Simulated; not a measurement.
Input and output of a self-consistent single point for the (001) slab of TiN (cut from a parent of space group no. 225; 8 atoms in the cell) (unnamed code).

Level of theory: PBEsol, PAW files made with PBE (plane waves; the unnamed code).

The change in words: vacuum of 5 angstrom (first run: 14 Å). Reference geometry:
```yaml
crystal:
  lattice:
    - [3.01312, 0.00000, 0.00000]
    - [-3.01312, 3.01312, 0.00000]
    - [0.00000, 0.00000, 20.39181]
  atoms:
    - { symbol: N, position: [0.00000, 0.50000, 0.44776] }
    - { symbol: N, position: [0.00000, 0.00000, 0.34327] }
    - { symbol: N, position: [0.00000, 0.50000, 0.65673] }
    - { symbol: N, position: [0.00000, 0.00000, 0.55224] }
    - { symbol: Ti, position: [0.00000, 0.00000, 0.44776] }
    - { symbol: Ti, position: [0.00000, 0.50000, 0.34327] }
    - { symbol: Ti, position: [0.00000, 0.00000, 0.65673] }
    - { symbol: Ti, position: [0.00000, 0.50000, 0.55224] }
```

Reference input (self-consistent single point, DFT, PBEsol, plane waves, PAW files made with PBE): basis.ecutwfc = 420 eV; kpoints.mp_grid.grid = 12 12 1; hamiltonian.xc = pbesol; hamiltonian.pseudopotentials = {kind: paw} (the program's default PAW files); scf.occupations.method = fermi_dirac; scf.occupations.width = 0.1 eV. This run's input differs from it in these lines:

Input for the unnamed code:
```diff
@@ -5,12 +5,12 @@
     - [-3.013123, 3.013123, 0.000000]
-    - [0.000000, 0.000000, 20.391813]
+    - [0.000000, 0.000000, 11.391814]
   atoms:
-    - { symbol: N, position: [1.000000, 0.500000, 0.447758] }
-    - { symbol: N, position: [0.000000, 0.000000, 0.343275] }
-    - { symbol: N, position: [1.000000, 0.500000, 0.656725] }
-    - { symbol: N, position: [0.000000, 0.000000, 0.552242] }
-    - { symbol: Ti, position: [0.000000, 0.000000, 0.447758] }
-    - { symbol: Ti, position: [1.000000, 0.500000, 0.343275] }
-    - { symbol: Ti, position: [0.000000, 0.000000, 0.656725] }
-    - { symbol: Ti, position: [1.000000, 0.500000, 0.552242] }
+    - { symbol: N, position: [1.000000, 0.500000, 0.406485] }
+    - { symbol: N, position: [0.000000, 0.000000, 0.219456] }
+    - { symbol: N, position: [1.000000, 0.500000, 0.780544] }
+    - { symbol: N, position: [0.000000, 0.000000, 0.593515] }
+    - { symbol: Ti, position: [0.000000, 0.000000, 0.406485] }
+    - { symbol: Ti, position: [1.000000, 0.500000, 0.219456] }
+    - { symbol: Ti, position: [0.000000, 0.000000, 0.780544] }
+    - { symbol: Ti, position: [1.000000, 0.500000, 0.593515] }
 basis:
```

Output, abridged:

```
SCF iter   1: F=—  HF=-11425.169332 eV  |F-HF|=—  |Δ(HF+E_count)|=         —  Δρ=6.77e-2  dr2=1.76e1  ethr=3.10e-3  ⟨swp⟩=4.7  Hψ=4195  notcnv=0
all-band conjugate gradients solve this SCF's bands
preconditioner: auto → LDOS
SCF iter   2: F=—  HF=-11424.467694 eV  |F-HF|=—  |Δ(HF+E_count)|=   7.02e-1  Δρ=6.58e-2  dr2=1.55e1  ethr=3.10e-3  ⟨swp⟩=4.9  Hψ=3524  notcnv=0
   [... lines left out ...]
SCF iter   7: F=—  HF=-11422.709792 eV  |F-HF|=—  |Δ(HF+E_count)|=   1.10e-4  Δρ=7.48e-5  dr2=2.30e-5  ethr=1.29e-7  ⟨swp⟩=2.5  Hψ=2139  notcnv=0
SCF iter   8: F=—  HF=-11422.709798 eV  |F-HF|=—  |Δ(HF+E_count)|=   6.26e-6  Δρ=2.85e-5  dr2=1.73e-6  ethr=3.38e-8  ⟨swp⟩=2.2  Hψ=1381  notcnv=0
SCF iter   9: F=—  HF=-11422.709799 eV  |F-HF|=—  |Δ(HF+E_count)|=   1.21e-6  Δρ=9.69e-6  dr2=3.87e-7  ethr=2.54e-9  ⟨swp⟩=2.6  Hψ=2009  notcnv=0
SCF iter  10: F=-11422.709799 eV  HF=-11422.709799 eV  |F-HF|=2.02e-8  |Δ(HF+E_count)|=   5.76e-8  Δρ=3.27e-6  dr2=4.49e-8  ethr=1.47e-10  ⟨swp⟩=9.8  Hψ=5115  notcnv=0
SCF 1 converged in 10 iterations: F = -11422.709799 eV  dr2 = 4.49e-8
Free energy (F): -11422.709799 eV
Internal energy: -11422.545348 eV  (E = F + TS)
E sigma→0 (E₀):  -11422.627574 eV
Entropy (-TS):   -0.164451 eV (-20.556 meV/atom)
Fermi energy:    11.649479 eV
--- Forces (eV/Å), atoms counted from 1 ---
  atom   1  N      0.00000000     0.00000000    -0.71492192
  atom   2  N      0.00000000     0.00000000    -0.51701027
  atom   3  N      0.00000000     0.00000000     0.51701027
  atom   4  N      0.00000000     0.00000000     0.71492192
  atom   5  Ti     0.00000000     0.00000000    -0.10979721
  atom   6  Ti     0.00000000     0.00000000     1.70093568
  atom   7  Ti     0.00000000     0.00000000    -1.70093568
  atom   8  Ti     0.00000000     0.00000000     0.10979721
--- Stress (GPa, compression-positive) ---
      -16.999477       0.000000       0.000000
        0.000000     -16.999477       0.000000
        0.000000       0.000000      -9.922636
  P = ⅓ Tr σ = -14.6405 GPa (-146.405 kbar)
  The stress holds the Pulay correction. Without it, at fixed plane waves, as pw.x and ABINIT print it: P = -14.9002 GPa
```

The run converged in 10 iterations. Against the reference run the free energy drops by 8.2 meV/atom and the largest force goes from 2.182 to 1.701 eV/Å.

The starting cell has typed, rounded lattice constants, without a prior relaxation at this level. The slab is cut from that crystal, and its faces are unrelaxed. Its lattice was rescaled by up to half a per cent. Spin polarisation is off, so a magnetic state, if there is one, cannot be reached. Forces in this geometry exceed 1 eV/Å.
